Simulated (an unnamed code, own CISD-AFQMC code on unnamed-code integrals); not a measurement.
C2H2S, SMILES `C=C=S` (charge 0, multiplicity 1).

Cartesian coordinates (Å):
SMILES: S=C=C
```xyz
5

C     -0.6111     0.0059    -0.0090
C      0.6917    -0.0067     0.0101
S      2.2424    -0.0217     0.0329
H     -1.1524     0.9446    -0.0201
H     -1.1705    -0.9221    -0.0140
```
Charge 0, multiplicity 1.

Frozen-core energies in cc-pVDZ from the unnamed code at a geometry from PBE0-D3(BJ)/def2-TZVP; the HF reference has <S^2> = 0.00 and the T1 diagnostic is 0.018.

| level | energy (Ha) |
|---|---|
| HF | -474.38151 |
| MP2 | -474.76882 |
| CCSD | -474.79488 |

### Question
Estimate the energies of CCSD(T), CCSDT, phaseless AFQMC, CISD trial (own CISD-AFQMC code on the unnamed code integrals; ±0.40 mHa) and CCSDT(Q), and give each level's difference from CCSDT(Q).

### Answer

```json
[
 {"level": "MP2", "energy (Ha)": "-474.76882", "difference from CCSDT(Q) (mHa)": "46.73"},
 {"level": "CCSD", "energy (Ha)": "-474.79488", "difference from CCSDT(Q) (mHa)": "20.68"},
 {"level": "CCSD(T)", "energy (Ha)": "-474.81321", "difference from CCSDT(Q) (mHa)": "2.35"},
 {"level": "CCSDT", "energy (Ha)": "-474.81405", "difference from CCSDT(Q) (mHa)": "1.51"},
 {"level": "phaseless AFQMC, CISD trial (own CISD-AFQMC code on the unnamed code integrals; ±0.40 mHa)", "energy (Ha)": "-474.81440", "difference from CCSDT(Q) (mHa)": "1.15"},
 {"level": "CCSDT(Q)", "energy (Ha)": "-474.81556", "difference from CCSDT(Q) (mHa)": "0.00"}
]
```
